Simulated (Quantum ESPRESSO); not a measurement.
# Habitual settings against a tight run: SiSnPd5 (P1, 7 atoms in the cell)

Self-consistent single point.

```
SiSnPd5
1.0
    3.98162     0.00000     0.00000
    0.00000     3.98162     0.00000
    0.00000     0.00000     6.93751
Si Sn Pd
1 1 5
Direct
  0.99924   0.98984   0.50453
  0.50012   0.48525   0.00684
  0.01336   0.99796   0.00841
  0.49158   0.99731   0.69118
  0.48858   0.01788   0.29707
  0.98804   0.51046   0.69102
  0.01909   0.50129   0.30095
```

Method of the run: LDA (PZ), GBRV 1.5 ultrasoft (LDA) pseudopotentials (plane waves; Quantum ESPRESSO).

Base settings: ecutwfc = 40 Ry; ecutrho = 320 Ry; occupations = smearing; smearing = gaussian; degauss = 0.019992 Ry; potentials = {Si: si_lda_v1.uspp.F.UPF, Sn: sn_lda_v1.4.uspp.F.UPF, Pd: pd_lda_v1.4.uspp.F.UPF}; K_POINTS = automatic 5 5 3 0 0 0; conv_thr = 1e-10 Ry; mixing_beta = 0.4.

Tight run (finer mesh or higher cutoff; not a proven limit): ecutwfc: 40 Ry → 56 Ry; ecutrho: 320 Ry → 448 Ry; conv_thr: 1e-10 Ry → 7.3e-11 Ry; K_POINTS: automatic 5 5 3 0 0 0 → automatic 7 7 5 0 0 0. It gave Fermi level (on the code's own zero) 16.61 eV; pressure -6.01 GPa; largest force (vector length) 1.509 eV/Å.

Quick runs, as changes from the base:
- A: the base itself
- B: ecutwfc: 40 Ry → 20 Ry; ecutrho: 320 Ry → 160 Ry; K_POINTS: automatic 5 5 3 0 0 0 → automatic 4 4 4 0 0 0
- C: ecutwfc: 40 Ry → 24 Ry; ecutrho: 320 Ry → 192 Ry; smearing: gaussian → fermi-dirac; degauss: 0.019992 Ry → 0.0147 Ry; K_POINTS: automatic 5 5 3 0 0 0 → automatic 6 6 6 0 0 0
- D: ecutwfc: 40 Ry → 24 Ry; ecutrho: 320 Ry → 192 Ry; conv_thr: 1e-10 Ry → 7.3e-05 Ry; K_POINTS: automatic 5 5 3 0 0 0 → automatic 3 3 3 0 0 0

Energies are extrapolated to zero smearing width, which holds to low order in the width alone (under cold and Methfessel-Paxton smearing the free energy itself is taken).

Dashes: pressure of D, not trusted under this conv_thr with d or f elements.

The count of work is k-points × plane waves × bands × iterations; it is no time. Core times come from one kind of shared machine and are given to one figure; runs under 30 s give none.

The starting cell comes from a database of computed structures (which also holds hypothetical and non-ambient phases and stackings), without a prior relaxation at this level. Its atoms were displaced at random from the sites of space group no. 123. Spin polarisation is off. In the base run, with a pressure of about -6 GPa the cell is away from its equilibrium volume at this level. In the base run, forces exceed 1 eV/Å.

```csv
run,energy less tight (meV/atom),pressure less tight (GPa),largest miss in a force vector (eV/Å),count of work / tight,core time / tight (rough)
A,23.7,0.21,0.029,0.17,0.2
B,11209.0,-465.15,0.707,0.067,0.09
C,3159.5,-174.65,0.325,0.26,0.3
D,3164.1,–,0.409,0.020,0.04
```

Among the runs at the tight run's level, the energy misses run from 23.7 to 11209.0 meV/atom.

Left out of this page: 2 runs of the series outside the window shown, repeating another row's setting, or not comparable.
